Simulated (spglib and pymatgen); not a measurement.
Ca3(SiIr)4: one structure

Space group I-43m (No. 217); a = b = c = 7.4317 Å, α = β = γ = 90.00°

| atom | site | symmetry | x | y | z |
|---|---|---|---|---|---|
| Ca | 6b | -42.m | 0.0000 | 0.0000 | 0.5000 |
| Si | 8c | .3m | 0.3168 | 0.3168 | 0.3168 |
| Ir | 8c | .3m | 0.1392 | 0.1392 | 0.1392 |

Question: Which reflections appear in the electron diffraction pattern down [211]?

Answer: one of each Friedel pair, out to 0.76 1/Å (kinematic intensities, thin crystal, no double diffraction; above 0.5 % of the strongest):

```csv
hkl,g (1/Å),d (Å),I (%)
0 1 -1,0.190,5.255,36
0 2 -2,0.381,2.627,60
2 -2 -2,0.466,2.145,100
2 -1 -3,0.503,1.986,25
2 -3 -1,0.503,1.986,25
0 3 -3,0.571,1.752,85
2 0 -4,0.602,1.662,24
2 -4 0,0.602,1.662,24
2 1 -5,0.737,1.357,24
2 -5 1,0.737,1.357,24
0 4 -4,0.761,1.314,81
```

The structure is the DFT-relaxed one (GGA, GGA+U or r2SCAN) of Materials Project entry mp-11176. By spglib and pymatgen, symprec 0.01 Å.
